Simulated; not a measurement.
A geometry optimisation was started from the structure below. [Al(Me)3(OH2)]+ (intended: bonds 3 Al–C, 1 Al–O, 9 C–H, 2 H–O), torsions set: C2-Al1-C6-H7 = 90 deg, C2-Al1-C10-H11 = -60 deg.

```xyz
16

Al     0.1087    -0.1209    -0.0984
C      1.1132     1.3966    -0.9548
H      1.8020     1.0082    -1.7126
H      1.7412     1.9549    -0.2513
H      0.4972     2.1418    -1.4745
C      1.0787    -1.1282     1.3403
H      0.9339    -0.7282     2.3518
H      2.1607    -1.1162     1.1735
H      0.7976    -2.1862     1.3862
C     -1.3364    -1.0537    -1.1386
H     -2.1645    -0.4071    -1.4571
H     -1.7900    -1.8991    -0.6095
H     -0.9267    -1.4746    -2.0626
O     -1.1265     0.9433     1.0391
H     -2.0788     0.9726     0.9206
H     -0.8102     1.6967     1.5481
```
Charge +1, spin multiplicity 2.

Method: PBE0/def2-TZVP, unrestricted.

After 25 energy evaluations the energy has fallen by 21.2 kcal/mol and the intended bonds are there. The end point (Cs): minimum. The set torsions now read 46, -61°.

Final geometry:
Distances (Å): Al1–C2 1.936, Al1–C6 2.320, Al1–C10 1.936, Al1–O14 1.931, C2–H3 1.093, C2–H4 1.093, C2–H5 1.096, C6–H7 1.085, C6–H8 1.086, C6–H9 1.085, C10–H11 1.096, C10–H12 1.093, C10–H13 1.093, O14–H15 0.966, O14–H16 0.966; angles (°): C2–Al1–C6 100.7, C2–Al1–C10 140.1, C2–Al1–O14 104.4, C6–Al1–C10 100.7, C6–Al1–O14 100.3, C10–Al1–O14 104.4, Al1–C2–H3 110.9, Al1–C2–H4 113.9, Al1–C2–H5 109.1, H3–C2–H4 107.5, H3–C2–H5 107.3, H4–C2–H5 107.9, Al1–C6–H7 99.5, Al1–C6–H8 96.4, Al1–C6–H9 99.5, H7–C6–H8 117.5, H7–C6–H9 118.5, H8–C6–H9 117.5, Al1–C10–H11 109.1, Al1–C10–H12 113.9, Al1–C10–H13 110.9, H11–C10–H12 107.9, H11–C10–H13 107.3, H12–C10–H13 107.5, Al1–O14–H15 124.5, Al1–O14–H16 124.5, H15–O14–H16 109.5.

At the end point <S²> = 0.75. Bonds are judged by distance (1.2 times the sum of covalent radii, 1.32 for bridging hydrogen, 1.5 where pieces are held stiffly; atoms across a flat four-ring of two O, N, S or halogen bridges, and doubly bridged s-block atoms, are not joined).
